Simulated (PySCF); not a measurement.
Level of theory: PySCF with PBE-D3(BJ)/def2-TZVP // B3LYP-D3(BJ)/def2-TZVP. Gas-phase values, no solvent. 

Reference species (SMILES): `C[C][SiH3]` (lower triplet) (neutral, multiplicity 3).

The highest occupied spin orbital comes out as -5.00 eV.

Changed species: `C[C]F` (excited triplet) (X = fluoro, multiplicity 3; the reference has X = silyl, multiplicity 3).

Give the shifts of the highest occupied spin orbital.

the highest occupied spin orbital goes up by 0.90 eV, to -4.10 eV.
